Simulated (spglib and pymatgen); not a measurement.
**CsLuS₂ in R-3m**

```cif
data_Cs3Lu3S6
_chemical_formula_sum 'Cs3 Lu3 S6'
_space_group_name_H-M_alt 'R-3m :H'
_space_group_IT_number 166
_space_group_name_Hall '-R 3 2"'
_cell_length_a 3.98803
_cell_length_b 3.98803
_cell_length_c 24.13539
_cell_angle_alpha 90.000
_cell_angle_beta 90.000
_cell_angle_gamma 120.000
loop_
_atom_site_label
_atom_site_type_symbol
_atom_site_symmetry_multiplicity
_atom_site_Wyckoff_symbol
_atom_site_fract_x
_atom_site_fract_y
_atom_site_fract_z
_atom_site_occupancy
Cs1 Cs 3 a 0.00000 0.00000 0.00000 1
Lu1 Lu 3 b 0.00000 0.00000 0.50000 1
S1 S 6 c 0.00000 0.00000 0.22591 1
```

Problem. What layers does a cut along (110) meet, and what is the surface unit cell?

Solution. Surface mesh 6.907 Å × 8.368 Å, angle 106.0°, area 55.57 Å². The stacking repeats (up to a lateral shift) every 1.994 Å. Layers (atoms within 0.1 Å grouped), per mesh:

```tsv
layer	height (Å)	atoms	gap to next (Å)
1	0.00	Lu Cs S2	1.99
```

The structure is the DFT-relaxed one (GGA, GGA+U or r2SCAN) of Materials Project entry mp-561619. By spglib and pymatgen, symprec 0.01 Å.
